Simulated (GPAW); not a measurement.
## VCo: a ladder in all numerical settings together

Aim: see how far moments and order energies of VCo move with all numerical settings together, and what each rung costs.

Calculated with GPAW 26.7.0; revPBE; plane waves with GPAW's PAW setups, scalar-relativistic.

Report form: the programs' logs are mostly left out.

### Step 1. Starting point

It takes space group Pm-3m (No. 221, cubic). The conventional cell has a = 2.890 Å, b = 2.890 Å, c = 2.890 Å, α = 90.00°, β = 90.00°, γ = 90.00°. Nearest to V lie 8 Co at 2.50 Å. Co has 8 V at 2.50 Å nearest. Farther neighbours are not listed.

Structure file:

```cif
data_structure
_symmetry_space_group_name_H-M 'P 1'
_symmetry_Int_Tables_number 1
_cell_length_a 2.8904
_cell_length_b 2.8904
_cell_length_c 2.8904
_cell_angle_alpha 90.000
_cell_angle_beta 90.000
_cell_angle_gamma 90.000
_cell_volume 24.15
loop_
_atom_site_label
_atom_site_type_symbol
_atom_site_fract_x
_atom_site_fract_y
_atom_site_fract_z
_atom_site_occupancy
V1 V 0.00000 0.00000 0.00000 1
Co2 Co 0.50000 0.50000 0.50000 1
```

The cell comes from a database of computed structures and need not be the stable phase.

### Step 2. Rung 1 (280 eV, mesh 4×4×4), start ferro +

Several settings change at once from rung to rung, from a quick look to a careful run; the headings and inputs name them.

File order1.py:

```python
import json
import numpy as np
from ase import Atoms
from ase.parallel import paropen, parprint
from gpaw import GPAW

atoms = Atoms(['V', 'Co'],
    cell=[[2.89042773, 0.0, 0.0],
         [0.0, 2.89042773, 0.0],
         [0.0, 0.0, 2.89042773]],
    scaled_positions=[[0.0, 0.0, 0.0],
         [0.5, 0.5, 0.5]],
    pbc=True,
    magmoms=[0.0, 2.0])
atoms.calc = GPAW(mode={'name': 'pw', 'ecut': 280},
    xc='revPBE',
    kpts={'size': (4, 4, 4), 'gamma': True},
    occupations={'name': 'methfessel-paxton', 'width': 0.2},
    convergence={'density': 1e-05, 'energy': 1e-05},
    maxiter=200,
    symmetry={'tolerance': 1e-4},
    txt='order1.txt')
e = atoms.get_potential_energy(force_consistent=True)
res = {'free_energy': e, 'energy_sigma0': atoms.get_potential_energy(), 'fermi_energy': atoms.calc.get_fermi_level()}
res['moments'] = atoms.get_magnetic_moments().tolist()
res['total'] = atoms.get_magnetic_moment()
parprint('site moments (muB):', np.round(res['moments'], 3))
parprint(f"total moment: {res['total']:.3f} muB")
parprint(f'free energy: {e:.6f} eV')
atoms.calc.write('order1.gpw')
with paropen('results.json', 'w') as f:
    json.dump(res, f)
```

Launch:

```sh
OMP_NUM_THREADS=1 python3 order1.py > order1.log
```

The job ended after 6.4 s (1 MPI rank of Arm Neoverse V2, shared host; peak memory 0.13 GiB).

Numbers from this step:

- magnetization: 2.093 μB
- final state: ferromagnetic
- largest moment: 1.276 μB

After 16 cycles the largest moment stands at 1.28 μB.

### Step 3. Rung 1 (280 eV, mesh 2×4×4), start antiferro q=(1/2,1/2,1/2) +-

The second start gives the energy difference between the two end states, the quantity that is followed up the ladder. Its q is in fractions of the reciprocal vectors of the first run's cell.

File order2.py:

```python
import json
import numpy as np
from ase import Atoms
from ase.parallel import paropen, parprint
from gpaw import GPAW

atoms = Atoms(['V', 'V', 'Co', 'Co'],
    cell=[[5.78085546, 0.0, 0.0],
         [2.89042773, 2.89042773, 0.0],
         [2.89042773, 0.0, 2.89042773]],
    scaled_positions=[[0.0, 0.0, 0.0],
         [0.5, 0.0, 0.0],
         [0.75, 0.5, 0.5],
         [0.25, 0.5, 0.5]],
    pbc=True,
    magmoms=[0.0, 0.0, 2.0, -2.0])
atoms.calc = GPAW(mode={'name': 'pw', 'ecut': 280},
    xc='revPBE',
    kpts={'size': (2, 4, 4), 'gamma': True},
    occupations={'name': 'methfessel-paxton', 'width': 0.2},
    convergence={'density': 1e-05, 'energy': 1e-05},
    maxiter=200,
    symmetry={'tolerance': 1e-4},
    txt='order2.txt')
e = atoms.get_potential_energy(force_consistent=True)
res = {'free_energy': e, 'energy_sigma0': atoms.get_potential_energy(), 'fermi_energy': atoms.calc.get_fermi_level()}
res['moments'] = atoms.get_magnetic_moments().tolist()
res['total'] = atoms.get_magnetic_moment()
parprint('site moments (muB):', np.round(res['moments'], 3))
parprint(f"total moment: {res['total']:.3f} muB")
parprint(f'free energy: {e:.6f} eV')
atoms.calc.write('order2.gpw')
with paropen('results.json', 'w') as f:
    json.dump(res, f)
```

Launch:

```sh
OMP_NUM_THREADS=1 python3 order2.py > order2.log
```

It took 28 s on 1 MPI rank; peak memory 0.18 GiB.

Spin moment in the augmentation sphere by atom:

| atom | spin moment in the augmentation sphere (μB) |
| --- | --- |
| V1 | 0.00 |
| V2 | 0.00 |
| Co3 | 1.23 |
| Co4 | -1.23 |

Read from the output:

* magnetization: 0 μB
* final state: antiferromagnetic

This start lies +84.8 meV a seeded atom from the first; its largest moment is 1.23 μB.

### Step 4. Rung 2 (380 eV, mesh 6×6×6), start ferro +

order1.py is the script of step 2 with these lines changed:

```diff
@@ -14,6 +14,6 @@
     magmoms=[0.0, 2.0])
-atoms.calc = GPAW(mode={'name': 'pw', 'ecut': 280},
+atoms.calc = GPAW(mode={'name': 'pw', 'ecut': 380},
     xc='revPBE',
-    kpts={'size': (4, 4, 4), 'gamma': True},
-    occupations={'name': 'methfessel-paxton', 'width': 0.2},
+    kpts={'size': (6, 6, 6), 'gamma': True},
+    occupations={'name': 'methfessel-paxton', 'width': 0.15},
     convergence={'density': 1e-05, 'energy': 1e-05},
```

Launch:

```sh
OMP_NUM_THREADS=1 python3 order1.py > order1.log
```

It took 11 s on 1 MPI rank; peak memory 0.14 GiB.

This step gave:

* magnetization: 1.902 μB
* final state: ferromagnetic
* largest moment: 1.263 μB

The largest moment moves by -0.01 μB from rung 1, at 1.7 times its CPU time.

### Step 5. Rung 2 (380 eV, mesh 3×6×6), start antiferro q=(1/2,1/2,1/2) +-

order2.py is the script of step 3 with these lines changed:

```diff
@@ -16,6 +16,6 @@
     magmoms=[0.0, 0.0, 2.0, -2.0])
-atoms.calc = GPAW(mode={'name': 'pw', 'ecut': 280},
+atoms.calc = GPAW(mode={'name': 'pw', 'ecut': 380},
     xc='revPBE',
-    kpts={'size': (2, 4, 4), 'gamma': True},
-    occupations={'name': 'methfessel-paxton', 'width': 0.2},
+    kpts={'size': (3, 6, 6), 'gamma': True},
+    occupations={'name': 'methfessel-paxton', 'width': 0.15},
     convergence={'density': 1e-05, 'energy': 1e-05},
```

Launch:

```sh
OMP_NUM_THREADS=1 python3 order2.py > order2.log
```

Elapsed: 73 s, on 1 MPI rank; peak memory 0.22 GiB.

Numbers from this step:

- magnetization: 0 μB
- final state: antiferromagnetic
- largest moment: 1.210 μB

This start lies +62.5 meV a seeded atom from the first, a change of -22.2 meV since rung 1; its largest moment is 1.21 μB.

### Step 6. Rung 3 (500 eV, mesh 8×8×8), start ferro +

order1.py is the script of step 4 with these lines changed:

```diff
@@ -14,6 +14,6 @@
     magmoms=[0.0, 2.0])
-atoms.calc = GPAW(mode={'name': 'pw', 'ecut': 380},
+atoms.calc = GPAW(mode={'name': 'pw', 'ecut': 500},
     xc='revPBE',
-    kpts={'size': (6, 6, 6), 'gamma': True},
-    occupations={'name': 'methfessel-paxton', 'width': 0.15},
+    kpts={'size': (8, 8, 8), 'gamma': True},
+    occupations={'name': 'methfessel-paxton', 'width': 0.1},
     convergence={'density': 1e-05, 'energy': 1e-05},
```

Launch:

```sh
OMP_NUM_THREADS=1 python3 order1.py > order1.log
```

The job ended after 20 s (1 MPI rank; peak memory 0.15 GiB).

Numbers from this step:

* magnetization: 1.894 μB
* final state: ferromagnetic
* largest moment: 1.268 μB

The largest moment is that of rung 2, at 1.8 times its CPU time.

### Step 7. Rung 3 (500 eV, mesh 4×8×8), start antiferro q=(1/2,1/2,1/2) +-

order2.py is the script of step 5 with these lines changed:

```diff
@@ -16,6 +16,6 @@
     magmoms=[0.0, 0.0, 2.0, -2.0])
-atoms.calc = GPAW(mode={'name': 'pw', 'ecut': 380},
+atoms.calc = GPAW(mode={'name': 'pw', 'ecut': 500},
     xc='revPBE',
-    kpts={'size': (3, 6, 6), 'gamma': True},
-    occupations={'name': 'methfessel-paxton', 'width': 0.15},
+    kpts={'size': (4, 8, 8), 'gamma': True},
+    occupations={'name': 'methfessel-paxton', 'width': 0.1},
     convergence={'density': 1e-05, 'energy': 1e-05},
```

Launch:

```sh
OMP_NUM_THREADS=1 python3 order2.py > order2.log
```

It took 2.5 min on 1 MPI rank; peak memory 0.29 GiB.

Numbers from this step:

```
magnetization  : 0 μB
final state    : antiferromagnetic
largest moment : 1.235 μB
```

This start lies +57.6 meV a seeded atom from the first, a change of -4.9 meV since rung 2; its largest moment is 1.24 μB.

### Step 8. Rung 4 (700 eV, mesh 12×12×12), start ferro +

order1.py is the script of step 6 with these lines changed:

```diff
@@ -14,6 +14,6 @@
     magmoms=[0.0, 2.0])
-atoms.calc = GPAW(mode={'name': 'pw', 'ecut': 500},
+atoms.calc = GPAW(mode={'name': 'pw', 'ecut': 700},
     xc='revPBE',
-    kpts={'size': (8, 8, 8), 'gamma': True},
-    occupations={'name': 'methfessel-paxton', 'width': 0.1},
+    kpts={'size': (12, 12, 12), 'gamma': True},
+    occupations={'name': 'methfessel-paxton', 'width': 0.05},
     convergence={'density': 1e-05, 'energy': 1e-05},
```

Launch:

```sh
OMP_NUM_THREADS=1 python3 order1.py > order1.log
```

It took 73 s on 1 MPI rank; peak memory 0.21 GiB.

Numbers from this step:

| Item | Value |
| --- | --- |
| magnetization | 1.914 μB |
| final state | ferromagnetic |
| largest moment | 1.263 μB |

The largest moment is that of rung 3, at 3.7 times its CPU time.

### Step 9. Rung 4 (700 eV, mesh 6×12×12), start antiferro q=(1/2,1/2,1/2) +-

order2.py is the script of step 7 with these lines changed:

```diff
@@ -16,6 +16,6 @@
     magmoms=[0.0, 0.0, 2.0, -2.0])
-atoms.calc = GPAW(mode={'name': 'pw', 'ecut': 500},
+atoms.calc = GPAW(mode={'name': 'pw', 'ecut': 700},
     xc='revPBE',
-    kpts={'size': (4, 8, 8), 'gamma': True},
-    occupations={'name': 'methfessel-paxton', 'width': 0.1},
+    kpts={'size': (6, 12, 12), 'gamma': True},
+    occupations={'name': 'methfessel-paxton', 'width': 0.05},
     convergence={'density': 1e-05, 'energy': 1e-05},
```

Launch:

```sh
OMP_NUM_THREADS=1 python3 order2.py > order2.log
```

Wall time 11 min (1 MPI rank); peak memory 0.55 GiB.

Read from the output:

| Quantity | Value |
| --- | --- |
| magnetization | 0 μB |
| final state | antiferromagnetic |
| largest moment | 1.260 μB |

This start lies +61.8 meV a seeded atom from the first, a change of +4.2 meV since rung 3; its largest moment is 1.26 μB.

### Step 10. The rungs together

Ladder, by row:

| rung | cutoff (eV) | mesh | smearing (eV) | state from the first start | state from the second start | second less first (meV a seeded atom) | moment, first (μB) | moment, second (μB) | CPU time (s) |
| --- | --- | --- | --- | --- | --- | --- | --- | --- | --- |
| 1 | 280 | 4x4x4 | 0.2 | ferromagnetic | antiferromagnetic | 84.75 | 1.276 | 1.23 | 34.22 |
| 2 | 380 | 6x6x6 | 0.15 | ferromagnetic | antiferromagnetic | 62.52 | 1.263 | 1.21 | 83.64 |
| 3 | 500 | 8x8x8 | 0.1 | ferromagnetic | antiferromagnetic | 57.6 | 1.268 | 1.235 | 172 |
| 4 | 700 | 12x12x12 | 0.05 | ferromagnetic | antiferromagnetic | 61.82 | 1.263 | 1.26 | 732.5 |

### Step 11. What came out

```
range of the moment in the table, first start : 1.26 to 1.28 μB
range of CPU time                             : 34 s to 12 min
range of the energy difference                : 57.6 to 84.8 meV a seeded atom
```

Only the last rung can serve as the reference, and the rung before it is still 4.2 meV away, so convergence is not shown. The first start ends lower on every rung of the table; whether functional and cell give the true order is another question. The smearing is not Fermi–Dirac, so its width is no temperature.

[Logs and program files are shortened in this print: banners, set-up blocks, solver, clock and traceback lines can be left out without a mark of their own.]

[Logs are printed without paths, hosts, clocks, repeated set-up lines and the standing remarks that a program may print on its own settings, such as how far it seeks lower states.]

[Hosts, paths, dates, database ids (printed as entryN), source tags and the programs' standing remarks are cut or masked in the printed files.]

[Where a cell is said to come from a database of computed structures, the database is the Materials Project.]
